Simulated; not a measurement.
Input and output of a self-consistent single point for MgF₂ (Cmm2, 6 atoms in the cell) (unnamed code).

Method: PBE, PAW files (plane waves; the unnamed code).

The change in words: lattice scaled by 0.98; kpoints.mp_grid.grid: 6 6 8 → 9 9 14. Reference geometry:
```
CELL_PARAMETERS angstrom
      4.59690     0.00000     0.00000
      0.00000     4.59690     0.00000
      0.00000     0.00000     3.03475
ATOMIC_POSITIONS crystal
  Mg 0.00000 0.00000 0.01648
  Mg 0.50000 0.50000 0.50000
  F  0.30300 0.30300 0.00000
  F  0.80300 0.19700 0.50000
  F  0.19700 0.80300 0.50000
  F  0.69700 0.69700 0.00000
```

Reference input (self-consistent single point, DFT, PBE, plane waves, PAW files): basis.ecutwfc = 30.9 Ry; kpoints.mp_grid.grid = 6 6 8; hamiltonian.xc = pbe; hamiltonian.pseudopotentials = {kind: paw} (the program's default PAW files); scf.occupations.method = fermi_dirac; scf.occupations.width = 0.0037 Ry. This run's input differs from it in these lines:

Input for the unnamed code:
```diff
@@ -3,5 +3,5 @@
   lattice:
-    - [4.59690000, 0.00000000, 0.00000000]
-    - [0.00000000, 4.59690000, 0.00000000]
-    - [0.00000000, 0.00000000, 3.03475000]
+    - [4.50496200, 0.00000000, 0.00000000]
+    - [0.00000000, 4.50496200, 0.00000000]
+    - [0.00000000, 0.00000000, 2.97405500]
   atoms:
@@ -16,3 +16,3 @@
 kpoints:
-  mp_grid: { grid: [6, 6, 8] }
+  mp_grid: { grid: [9, 9, 14] }
 hamiltonian:
```

Output, abridged:

```
SCF iter   1: F=—  HF=-7092.422207 eV  |F-HF|=—  |Δ(HF+E_count)|=         —  Δρ=1.10e-1  dr2=5.05e0  ethr=3.10e-3  ⟨swp⟩=6.0  Hψ=28958  notcnv=0
all-band conjugate gradients solve this SCF's bands
preconditioner: auto → Resta (q_TF=auto, 2.626 Å⁻¹)
SCF iter   2: F=—  HF=-7091.028391 eV  |F-HF|=—  |Δ(HF+E_count)|=    1.39e0  Δρ=4.96e-2  dr2=1.32e0  ethr=3.10e-3  ⟨swp⟩=3.0  Hψ=13484  notcnv=0  defer=380
   [... lines left out ...]
SCF iter   6: F=—  HF=-7090.762742 eV  |F-HF|=—  |Δ(HF+E_count)|=   8.26e-4  Δρ=1.69e-4  dr2=1.12e-5  ethr=1.21e-6  ⟨swp⟩=2.1  Hψ=10245  notcnv=0  defer=349
SCF iter   7: F=—  HF=-7090.762900 eV  |F-HF|=—  |Δ(HF+E_count)|=   1.58e-4  Δρ=9.03e-5  dr2=2.20e-6  ethr=2.34e-8  ⟨swp⟩=2.0  Hψ=10669  notcnv=0  defer=348
SCF iter   8: F=—  HF=-7090.762900 eV  |F-HF|=—  |Δ(HF+E_count)|=   3.96e-7  Δρ=3.55e-5  dr2=3.52e-7  ethr=4.59e-9  ⟨swp⟩=2.0  Hψ=10043  notcnv=0  defer=348
SCF iter   9: F=-7090.762900 eV  HF=-7090.762900 eV  |F-HF|=2.18e-8  |Δ(HF+E_count)|=   7.06e-8  Δρ=5.26e-6  dr2=1.22e-8  ethr=2.08e-10  ⟨swp⟩=10.3  Hψ=29261  notcnv=0
SCF 1 converged in 9 iterations: F = -7090.762900 eV  dr2 = 1.22e-8
Free energy (F): -7090.762900 eV
Internal energy: -7090.762900 eV  (E = F + TS)
E sigma→0 (E₀):  -7090.762900 eV
Fermi energy:    7.098810 eV
--- Forces (eV/Å), atoms counted from 1 ---
  atom   1  Mg    -0.00000000    -0.00000000    -0.62957761
  atom   2  Mg     0.00000000    -0.00000000     0.01497168
  atom   3  F     -0.11258295    -0.11258295     0.00252531
  atom   4  F     -0.13512619     0.13512619     0.30477250
  atom   5  F      0.13512619    -0.13512619     0.30477250
  atom   6  F      0.11258295     0.11258295     0.00252531
--- Stress (GPa, compression-positive) ---
       14.622869      -0.144235       0.000000
       -0.144235      14.622869       0.000000
        0.000000       0.000000      16.407621
  P = ⅓ Tr σ = 15.2178 GPa (152.178 kbar)
  The stress holds the Pulay correction. Without it, at fixed plane waves, as pw.x and ABINIT print it: P = 14.8286 GPa
```

The run converged in 9 iterations. Against the reference run the free energy goes up by 42.5 meV/atom, the pressure goes from 6.85 to 15.22 GPa, the largest force goes from 0.503 to 0.630 eV/Å and the gap on the mesh goes from 7.260 to 7.700 eV.

The starting cell has typed, rounded lattice constants, without a prior relaxation at this level. Its lattice was rescaled by up to half a per cent. One atom was moved a little off its site on purpose. For this run, on top of that: lattice scaled by 0.98. With a pressure of about 15 GPa the cell is away from its equilibrium volume at this level. The unnamed code's pressure includes its estimate of the finite-basis (Pulay) stress.
